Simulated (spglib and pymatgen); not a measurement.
## Sm₂Bi structure problem

Input:

```xyz
6
Lattice="-2.2866 2.2866 8.9192 2.2866 -2.2866 8.9192 2.2866 2.2866 -8.9192" Properties=species:S:1:pos:R:3 pbc="T T T"
Sm     0.0000     0.0000     5.7254
Sm     0.0000     0.0000    12.1130
Sm     0.0000     2.2866     0.0000
Sm     2.2866     0.0000     0.0000
Bi     0.0000     0.0000     2.4770
Bi     0.0000     0.0000    15.3613
```

**Question.** Determine the space group and list the independent atoms.

**Answer.** Tetragonal, point group 4/mmm, Pearson symbol tI12; the primitive cell holds 6 atoms. Sites, in one of the equivalent choices of origin:

Space group I4/mmm (No. 139); a = b = 4.5732 Å, c = 17.8384 Å, α = β = γ = 90.00°

| atom | site | symmetry | x | y | z |
|---|---|---|---|---|---|
| Sm | 4e | 4mm | 0.0000 | 0.0000 | 0.3210 |
| Sm | 4c | mmm. | 0.0000 | 0.5000 | 0.0000 |
| Bi | 4e | 4mm | 0.0000 | 0.0000 | 0.1389 |

The structure is the DFT-relaxed one (GGA, GGA+U or r2SCAN) of Materials Project entry mp-1206229. By spglib and pymatgen, symprec 0.01 Å.
